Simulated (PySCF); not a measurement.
Gas-phase reaction: B + 2 Cl → BCl₂

Computed with PySCF (xtb for GFN2) and rigid-rotor harmonic-oscillator thermochemistry at 1 bar. 'Table' is the NASA 1993 thermochemical table (part measured, part estimated). After a fit of one offset per element over all species, the range-separated, M06-2X, PBE0/def2-QZVP and CCSD(T)/def2-TZVPP enthalpies, where run, lie to one side of the table for BCl₂ (+48 kJ/mol): a fault of the table's entry, another state or a shared error of the levels is possible; this was not checked at source. † marks an energy on the PBE0/def2-TZVP geometry and frequencies; other levels use their own. MP2 freezes the core. 6-31G* has spherical d functions here. Open shells (unrestricted): B (multiplicity 2, electronic degeneracy 6), Cl (multiplicity 2, electronic degeneracy 6), BCl₂ (multiplicity 2). GFN2 has no spin-polarisation term. Spin-orbit splitting is ignored; it lowers the true energy and changes the entropy of B, Cl. B3LYP is the form with VWN-RPA correlation. MP2 isn't extrapolated to the basis-set limit; its ΔH°(298 K) is -855.8 kJ in def2-SVP and -876.4 kJ in def2-TZVPP. The harmonic model lacks anharmonicity and excited electronic states, which grow with temperature; levels with a mode under 35 cm⁻¹ are left out. The table's entry may be an old estimate for BCl₂ (not checked at source).

```csv
level,"ΔH°(298 K), kJ",minus table,"ΔG°(800 K), kJ"
table,-882.1,-,-709.0
B3LYP/6-31G*,-831.9,50.2,-652.7
B3LYP/def2-TZVP†,-836.0,46.1,-656.5
BLYP/def2-TZVP†,-836.2,45.9,-656.7
GFN2-xTB,-1025.3,-143.2,-846.7
HF/def2-TZVP†,-648.7,233.4,-469.2
M06-2X/def2-TZVP†,-869.7,12.4,-690.2
MP2/def2-SVP†,-855.8,26.3,-676.3
MP2/def2-TZVPP†,-876.4,5.7,-696.9
PBE0/def2-SVP†,-895.5,-13.4,-716.1
r2SCAN/def2-TZVP†,-898.2,-16.1,-718.7
LDA/def2-TZVP†,-1027.0,-144.9,-847.5
```
